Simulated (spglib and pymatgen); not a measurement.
Space group Cmcm (No. 63); a = 8.3674 Å, b = 10.4436 Å, c = 8.0395 Å, α = β = γ = 90.00°

```json
[
 {"atom": "Na", "site": "4c", "symmetry": "m2m", "x": "0.0000", "y": "0.0711", "z": "0.2500"},
 {"atom": "B", "site": "4c", "symmetry": "m2m", "x": "0.0000", "y": "0.5697", "z": "0.2500"},
 {"atom": "C", "site": "8f", "symmetry": "m..", "x": "0.0000", "y": "0.2233", "z": "0.6545"},
 {"atom": "C", "site": "8g", "symmetry": "..m", "x": "0.0919", "y": "0.3625", "z": "0.2500"},
 {"atom": "O", "site": "8f", "symmetry": "m..", "x": "0.0000", "y": "0.1277", "z": "0.5670"},
 {"atom": "O", "site": "8g", "symmetry": "..m", "x": "0.1418", "y": "0.4834", "z": "0.2500"},
 {"atom": "O", "site": "8f", "symmetry": "m..", "x": "0.0000", "y": "0.6556", "z": "0.1031"},
 {"atom": "O", "site": "8g", "symmetry": "..m", "x": "0.1748", "y": "0.2664", "z": "0.2500"}
]
```

Which lines does a powder of this crystal give with Cu Kα radiation (λ = 1.54184 Å)?

Simulated powder pattern, Cu Kα, λ = 1.54184 Å (kinematic, ideal powder, no thermal factors, no anomalous dispersion; the 30 strongest lines at most, above 1 %, up to 2θ = 90°):

```csv
2θ (°),d (Å),I/Imax (%),hkl
13.56,6.530,13,(110)
16.98,5.222,6.2,(020)
21.24,4.184,100,(200)
22.11,4.020,80,(002)
26.03,3.423,20,(112)
29.53,3.025,6.3,(221)
29.94,2.984,5.1,(131)
33.25,2.695,17,(310)
35.12,2.555,48,(311)
35.42,2.534,6.7,(222)
36.17,2.483,5.0,(041)
36.23,2.479,64,(113)
40.29,2.238,9.3,(312)
40.74,2.215,16,(240)
41.23,2.190,12,(042)
43.05,2.101,6.6,(331)
43.25,2.092,4.5,(400)
43.99,2.058,6.9,(133)
45.11,2.010,4.8,(004)
46.20,1.965,5.5,(151)
48.21,1.888,6.4,(421)
48.69,1.870,4.2,(043)
53.54,1.712,6.1,(224)
53.69,1.707,4.3,(243)
54.30,1.690,6.8,(333)
56.36,1.633,3.9,(440)
57.18,1.611,5.6,(314)
65.84,1.418,4.4,(353)
67.12,1.395,4.4,(600)
70.25,1.340,3.8,(006)
```

Structure: Materials Project mp-559618, relaxed with DFT. By spglib and pymatgen, symprec 0.01 Å.
